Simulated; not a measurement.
# Zr2Ta in the C11b ordering: lattice stability ahead of a resistivity run, part 2 of 3

The plan: relax Zr2Ta in the C11b ordering, check its phonons, and, if the lattice is stable, compute its Eliashberg function and ρ(T).

DFT PBE, scalar-relativistic, plane waves, PAW.

So far. Step 3 (Relaxing cell and atoms): The largest force is now 0.0011 eV/Å and the largest stress component 0.0096 GPa. Step 4 (Tight relaxation): The largest force is now 8.4e-5 eV/Å and the largest stress component 0.0018 GPa, small enough for phonons. The relaxed cell has a = 3.454, c = 10.691 Å (conventional setting).

The structure was built from a prototype and need not be the compound's stable phase.

### 5. Lattice stability: q 2×2×2, k 6×6×6

Before any scattering is computed, the phonons show whether the structure is a minimum.

Contents of input.yaml:

```yaml
crystal:
  lattice:
    - [3.4539754947, 0.0, 0.0]
    - [0.0, 3.4539754947, 0.0]
    - [1.7269877474, 1.7269877474, 5.3455973136]
  atoms:
    - { symbol: Ta, position: [0.0, 0.0, 0.0] }
    - { symbol: Zr, position: [0.6556635065, 0.6556635065, 0.6886729871] }
    - { symbol: Zr, position: [0.3443364935, 0.3443364935, 0.3113270129] }
kpoints:
  mp_grid: { grid: [6, 6, 6] }
hamiltonian:
  xc: pbe
scf:
  occupations: { method: methfessel_paxton, width: 0.2 }
output:
  eigenvalues: true
phonons:
  method: dfpt
  qmesh: [2, 2, 2]
  temperatures: { t_max: 1000, t_step: 50 }
  qpath:
    path:
      - [[0.0, 0.0, 0.0], [0.5, 0.5, 0.5], [0.5, 0.5, 0.75], [0.5, 0.0, 0.5], [0.0, 0.0, 0.0], [0.0, 0.0, 0.5], [0.44781376, 0.0, 0.72390688]]
      - [[0.55218624, 0.0, 0.27609312], [0.0, 0.0, 0.0]]
      - [[0.5, 0.5, 0.5], [0.55218624, 0.44781376, 0.5]]
      - [[0.44781376, 0.44781376, 0.94781376], [0.0, 0.0, 0.5]]
    npoints: 10
```

Started as:

```console
dft run input.yaml --threads 4 --pin off --max-ram 8192MiB --backend cpu --events-out ev --progress --plain --runs-dir out
```

Numbers of over 12 decimals in the logs are rounded to 6 here.

The program printed:

```text
[...]
Crystal: 3 atoms, lattice volume = 63.773 Å³
Basis set: ecut = 420 eV, 1225 PW (Γ), exchange–correlation on 80×80×80 points (8 copies of the dense FFT grid, shifted against one another)
Bands: 23, of which v1, the nominal top of the filled ones, is band 19 counted from 1 (18 counted from 0)
Symmetry: 16 space group operations
k-points: 30 of 216
[...]
SCF iter   1: F=—  HF=-18299.492917 eV  |F-HF|=—  |Δ(HF+E_count)|=         —  Δρ=5.67e-3  dr2=5.26e-2  ethr=1.77e-3  ⟨swp⟩=4.2  Hψ=2644  notcnv=0
[...]
SCF iter   9: F=-18299.486487 eV  HF=-18299.486487 eV  |F-HF|=0.00e0  |Δ(HF+E_count)|=  3.64e-12  S|Δr|=    0.00e0  Δρ=2.71e-8  dr2=3.12e-13  ethr=1.00e-12  ⟨swp⟩=5.0  Hψ=2784  notcnv=0
SCF 1 converged in 9 iterations: F = -18299.486487 eV  dr2 = 3.12e-13
[...]
phonons: the bands overlap, so this run is a metal and interpolates without the dipole-dipole term. If the crystal is really an insulator or semiconductor, its LO-TO splitting is missing
NSCF: frozen V_eff on 30 k-points
[...]
DFPT response loops at q = (0, 0, 0) (fractional): preconditioner auto → Kerker (q_TF=auto, 2.492 Å⁻¹) (partly filled bands, converged f_vac=0.000); β = 1.00, the filter's whole step (`scf.mixing.beta` (0.50) is not read by the response loops under this deck's `scf.mixing.preconditioner`; to damp them name `kerker` or `kerker_dos`, under which they read `scf.mixing.beta`, and type it under 1.00, their step now; both keys bind the ground state too); Broyden in place of MSR1
[...]
SCF converged after 9 iterations
Stability not checked: this state was not tested for a lower state beside it, because cold or Methfessel-Paxton smearing, or corrected tetrahedra, fill the levels in a way that the test cannot read (fill_not_monotonic; see scf.lower_state_search)
Free energy (F): -18299.486487 eV
[...]
Internal energy: -18299.472969 eV  (E = F + TS)
E sigma→0 (E₀):  -18299.483108 eV
Entropy (-TS):   -0.013519 eV (-4.506 meV/atom)
Fermi energy:    15.314718 eV
[...]
--- Band table (eV; the first three rows and the last of 30) ---
  k-point 0: bands = [... 15 lower, 13.2488, 13.9946, 16.2047, 16.2047, 16.3436, 17.9884, 17.9884, 17.9907]
  k-point 1: bands = [... 15 lower, 12.9437, 14.4595, 16.1906, 16.1906, 16.4204, 17.1644, 17.1644, 18.5238]
  k-point 2: bands = [... 15 lower, 12.5216, 15.3648, 16.1835, 16.1835, 16.6147, 16.6250, 16.6250, 17.6283]
  k-point 29: bands = [... 15 lower, 14.1816, 14.3782, 14.4646, 14.8151, 16.1362, 16.8019, 18.9670, 19.3337]
--- Phonons (Γ-DFPT): 4 representative perturbations + reference (Σ response iterations 12) ---
  ASR residual: 4.456e-5 → 0.000e0 eV/Å²; symmetrization residual: 1.825e-5 eV/Å²
  ASR residual per site (eV/Å²): 4.46e-5 1.47e-5 1.47e-5
  Γ frequencies (cm⁻¹): 0.00 0.00 0.00 116.49 137.12 137.12 138.26 138.26 150.71
--- Phonons (arbitrary-q DFPT): 4 irreducible q on the 2×2×2 mesh ---
  q = [0.0000, 0.0000, 0.0000] (star 1, of the zone-centre solve; hermiticity 5.71e-6, symmetrization 1.17e-10): -0.00 0.00 0.00 116.49 137.12 137.12 138.26 138.26 150.71
  q = [0.0000, 0.0000, -0.5000] (star 1, 4 solved perturbations in 152 linear systems a pass and spin channel, the states on 46 of 216 k-point pairs; hermiticity 3.63e-5, symmetrization 2.25e-5): 50.05 50.05 72.08 82.57 82.57 120.72 160.64 162.20 162.20
  q = [0.0000, -0.5000, 0.0000] (star 4, 6 solved perturbations on 68 of 216 k-point pairs; hermiticity 1.12e-4, symmetrization 5.91e-5): -58.30 39.30 71.17 94.73 103.38 113.92 122.96 127.01 131.99
[...]
sum rule: each row above includes the acoustic sum rule's correction from the zone centre's row sums; it moved no ω² by more than (0.26 cm⁻¹)²
  mesh force constants: q→R imaginary residual 3.32e-17; ASR residual 4.456e-5 → 0.000e0 eV/Å²; symmetrization residual 4.885e-15 eV/Å²
  interpolated dispersion: 94 rows × 9 modes
  density of states and harmonic sums: on the 20×20×12 q-mesh, interpolated from the force constants of a 2×2×2 supercell (no non-analytic term)
  largest difference from the sums on the solved wave vectors: F 1.45e-1 eV, S 1.83e-4 and C_V 3.99e-5 eV/K
  zero-point energy: 0.046493 eV/cell   skipped modes (ω ≤ 0): 1428, of them read as no rigid motion or as one in doubt: 1425 (1.425e0 modes/cell left out, lowest -66.13 cm⁻¹)   left out of the sums: 1.58e-1 of the cell's modes: C_V's classical limit lies that fraction below 3 k_B per atom; for a crystal, a wire or a layer, F and S can be off by more, and a phonons.interpolated_qmesh denser along its periods is the remedy for the sampling
```

Elapsed: 31 s, on 4 threads of Intel Xeon Platinum 8375C at 2.90GHz (Ice Lake), shared host; peak memory 0.79 GiB; 1.9 min of CPU time.

This step gave:

- share of imaginary modes in the plain interpolation between solved wavevectors: 0.1588
- highest frequency, solved or plainly interpolated: 162.2 cm⁻¹

Solved on the 2×2×2 mesh alone; all other wavevectors are interpolated. Phonon branches along the path, in cm⁻¹:

```tsv
point	branch 1	branch 2	branch 3	branch 4	branch 5	branch 6	branch 7	branch 8	branch 9
Γ	0	0	0	116	137	137	138	138	151
halfway	-15	28	62	74	92	108	123	125	139
X	-62	-50	-49	-30	51	106	106	111	118
halfway	-60	-52	-47	-17	46	100	107	110	122
P	-57	-57	-44	31	31	95	109	109	125
halfway	-62	-20	45	81	87	94	105	122	129
N	-58	39	71	95	103	114	123	127	132
halfway	21	46	46	85	110	121	135	136	151
Γ	0	0	0	116	137	137	138	138	151
halfway	27	27	52	108	108	118	156	156	156
M	50	50	72	83	83	121	161	162	162
halfway	-15	-2	68	90	103	123	146	146	151
S	-60	-36	96	108	109	109	119	121	132
jump to S0	-60	-36	96	108	109	109	119	121	132
halfway	41	47	48	73	104	128	128	137	148
Γ	0	0	0	116	137	137	138	138	151
jump to X	-62	-50	-49	-30	51	106	106	111	118
halfway	-61	-53	-48	-20	52	105	106	112	119
R	-60	-58	-43	24	55	103	107	113	120
jump to G	-60	-58	-43	24	55	103	107	113	120
halfway	-48	24	48	87	96	122	131	136	144
M	50	50	72	83	83	121	161	162	162
```

The phonon branches as a text plot (rows in cm⁻¹; labels by their first letter):

```
    157 |                        *   *******                  ***
    148 |*****                *** ****     **     *****     ***
    138 |**** *              *  *****       ** ********    ***
    129 |  ******    *********** ** *        ******* *   ****
    119 |*   *** ****  *** *******  ********* * *** *  **** *****
    110 | * * *********** ******* **  *     ** **  * ***** *
    100 |  * *  *****    ****    *         * ****** *  **** ***
     91 |   * ***    *********         *  *** ***          ******
     81 |      * *      **    ***       ***  *  ** *      **   **
     72 |    ** *      **  ****        ***  *    **      *
     62 |    **   *      **                *      *     *       *
     53 |   *      *  **       *      * ***       *    **     ***
     43 |    * * *  * *     *   *      *  *      * *      ******
     34 |  **        *     * *** *   *    **      ***    *   *
     24 |  *  *         * *    ****   *    *    *   **      * *
     15 | *              *       *****               **
      5 | ***                     ***                 *
     -4 |*   *      *
    -14 |     * * *                                    *   *
    -23 |      *   *                        *  * *      *
    -33 |      **      **     *             *             *  *
    -42 |       **  ****                     ** *        *
    -52 |        ****        *               * *       **   *
    -61 |         ***********                 *        *****
         Γ         X P      N       Γ   M     S|S    ΓR|G       M
```

Lowest modes at the softest wavevector of the mesh. The modes at q = (0.500, 0.500, 0.000) (shares of kinetic energy by element, %) (negative means imaginary):

```tsv
mode	frequency (cm⁻¹)	Ta %	Zr %
1	-61.8	81	19
2	-49.8	84	16
3	-49.4	79	21
4	-29.8	0	100
5	51.4	0	100
6	106.1	16	84
```

Displacements in mode 1 (-61.8 cm⁻¹), the largest set to 1, in the home cell:
```
Ta1 -1.00  1.00  0.00
Zr2  0.48 -0.48  0.00
Zr3  0.48 -0.48  0.00
```

Displacements in mode 3 (-49.4 cm⁻¹), the largest set to 1, in the home cell:
```
Ta1 1.00 1.00 0.00
Zr2 0.52 0.52 0.00
Zr3 0.52 0.52 0.00
```

Among the solved wavevectors the lowest mode, translations apart, is -61.8 cm⁻¹, imaginary.

### 6. Phonons: q 2×2×2, k 6×6×6

The next rung's rule gives the same meshes for this cell, so the phonon run is repeated as it was and tests nothing new.

input.yaml is that of step 5.

The program printed:

```text
[...]
Crystal: 3 atoms, lattice volume = 63.773 Å³
Basis set: ecut = 420 eV, 1225 PW (Γ), exchange–correlation on 80×80×80 points (8 copies of the dense FFT grid, shifted against one another)
Bands: 23, of which v1, the nominal top of the filled ones, is band 19 counted from 1 (18 counted from 0)
Symmetry: 16 space group operations
k-points: 30 of 216
[...]
SCF iter   1: F=—  HF=-18299.492917 eV  |F-HF|=—  |Δ(HF+E_count)|=         —  Δρ=5.67e-3  dr2=5.26e-2  ethr=1.77e-3  ⟨swp⟩=4.2  Hψ=2644  notcnv=0
[...]
SCF iter   9: F=-18299.486487 eV  HF=-18299.486487 eV  |F-HF|=0.00e0  |Δ(HF+E_count)|=  3.64e-12  S|Δr|=    0.00e0  Δρ=2.71e-8  dr2=3.12e-13  ethr=1.00e-12  ⟨swp⟩=5.0  Hψ=2784  notcnv=0
SCF 1 converged in 9 iterations: F = -18299.486487 eV  dr2 = 3.12e-13
[...]
SCF converged after 9 iterations
[...]
Free energy (F): -18299.486487 eV
[...]
Internal energy: -18299.472969 eV  (E = F + TS)
E sigma→0 (E₀):  -18299.483108 eV
Entropy (-TS):   -0.013519 eV (-4.506 meV/atom)
Fermi energy:    15.314718 eV
[...]
--- Band table (eV; the first three rows and the last of 30) ---
  k-point 0: bands = [... 15 lower, 13.2488, 13.9946, 16.2047, 16.2047, 16.3436, 17.9884, 17.9884, 17.9907]
  k-point 1: bands = [... 15 lower, 12.9437, 14.4595, 16.1906, 16.1906, 16.4204, 17.1644, 17.1644, 18.5238]
  k-point 2: bands = [... 15 lower, 12.5216, 15.3648, 16.1835, 16.1835, 16.6147, 16.6250, 16.6250, 17.6283]
  k-point 29: bands = [... 15 lower, 14.1816, 14.3782, 14.4646, 14.8151, 16.1362, 16.8019, 18.9670, 19.3337]
[...]
ASR residual: 4.456e-5 → 0.000e0 eV/Å²; symmetrization residual: 1.825e-5 eV/Å²
  ASR residual per site (eV/Å²): 4.46e-5 1.47e-5 1.47e-5
  Γ frequencies (cm⁻¹): 0.00 0.00 0.00 116.49 137.12 137.12 138.26 138.26 150.71
--- Phonons (arbitrary-q DFPT): 4 irreducible q on the 2×2×2 mesh ---
[...]
interpolated dispersion: 94 rows × 9 modes
[...]
```

Elapsed: 32 s, on 4 threads; peak memory 0.79 GiB.

Solved on the 2×2×2 mesh alone; all other wavevectors are interpolated. The phonon branches at the labelled points (cm⁻¹):

(Unchanged from step 5.)

The phonon branches as a text plot (rows in cm⁻¹; labels by their first letter):

```
    157 |                        *   *******                  ***
    148 |*****                *** ****     **     *****     ***
    138 |**** *              *  *****       ** ********    ***
    129 |  ******    *********** ** *        ******* *   ****
    119 |*   *** ****  *** *******  ********* * *** *  **** *****
    110 | * * *********** ******* **  *     ** **  * ***** *
    100 |  * *  *****    ****    *         * ****** *  **** ***
     91 |   * ***    *********         *  *** ***          ******
     81 |      * *      **    ***       ***  *  ** *      **   **
     72 |    ** *      **  ****        ***  *    **      *
     62 |    **   *      **                *      *     *       *
     53 |   *      *  **       *      * ***       *    **     ***
     43 |    * * *  * *     *   *      *  *      * *      ******
     34 |  **        *     * *** *   *    **      ***    *   *
     24 |  *  *         * *    ****   *    *    *   **      * *
     15 | *              *       *****               **
      5 | ***                     ***                 *
     -4 |*   *      *
    -14 |     * * *                                    *   *
    -23 |      *   *                        *  * *      *
    -33 |      **      **     *             *             *  *
    -42 |       **  ****                     ** *        *
    -52 |        ****        *               * *       **   *
    -61 |         ***********                 *        *****
         Γ         X P      N       Γ   M     S|S    ΓR|G       M
```

Lowest modes at the softest wavevector of the mesh. Modes at q = (0.500, 0.500, 0.000), with each element's share of the kinetic energy (negative means imaginary):

```tsv
mode	frequency (cm⁻¹)	Ta %	Zr %
1	-61.8	81	19
2	-49.8	84	16
3	-49.4	79	21
4	-29.8	0	100
5	51.4	0	100
6	106.1	16	84
```

The modes has structure finer than the step of the table below, so its rows give means over 10 cm⁻¹, whole bins alone (the curve runs from -75.9 to 177 cm⁻¹). Peaks (cm⁻¹: height): Ta -58.4: 0.0317, -31.4: 0.0210, 33.8: 0.0190, 56.1: 0.0258, 113.3: 0.0193; Zr -58.4: 0.0146, 106.9: 0.0862, 127.6: 0.0898.

Phonopy on the run's constants, 17x17x11 mesh, Gaussian sigma 2.0 cm⁻¹. Modes against wavenumber; means over each step; values in 1/cm⁻¹/cell:

```tsv
wavenumber (cm⁻¹)	Ta	Zr
-70	0.00137	8.3e-4
-60	0.0243	0.0116
-50	0.0194	0.00755
-40	0.0183	0.00645
-30	0.0182	0.00698
-20	0.0113	0.00495
-10	0.00699	0.00351
0	0.00199	0.00112
10	0.00788	0.00460
20	0.0128	0.00710
30	0.0166	0.00843
40	0.0152	0.00759
50	0.0187	0.0114
60	0.0191	0.0136
70	0.0100	0.0204
80	0.00929	0.0329
90	0.0115	0.0510
100	0.0121	0.0743
110	0.0178	0.0797
120	0.0169	0.0762
130	0.0128	0.0815
140	0.00862	0.0471
150	0.00640	0.0305
160	0.00242	0.0107
170	1.3e-5	5.5e-5
```

No LO-TO term; unit eigenvectors of the mass-weighted matrix. Modes at Γ, with each element's share of the kinetic energy:

```tsv
mode	frequency (cm⁻¹)	symmetry	Ta %	Zr %
1	0.0	unnamed	50	50
2	0.0	unnamed	50	50
3	0.0	unnamed	50	50
4	116.5	A2u	50	50
5	137.1	unnamed	0	100
6	137.1	unnamed	0	100
7	138.3	unnamed	50	50
8	138.3	unnamed	50	50
9	150.7	A1g	0	100
```

Displacements in mode 4 (116.5 cm⁻¹), the largest set to 1:
```
Ta1  0.00  0.00  1.00
Zr2  0.00  0.00 -0.99
Zr3  0.00  0.00 -0.99
```

Displacements in mode 9 (150.7 cm⁻¹), the largest set to 1:
```
Ta1  0.00  0.00  0.00
Zr2  0.00  0.00  1.00
Zr3  0.00  0.00 -1.00
```

Among the solved wavevectors the lowest mode, translations apart, is -61.8 cm⁻¹, imaginary.

[end of part 2 of 3]

[Logs are printed without paths, hosts, clocks, repeated set-up lines and the standing remarks that a program may print on its own settings, such as how far it seeks lower states.]

[Hosts, paths, dates, database ids (printed as entryN), source tags and the programs' standing remarks are cut or masked in the printed files.]
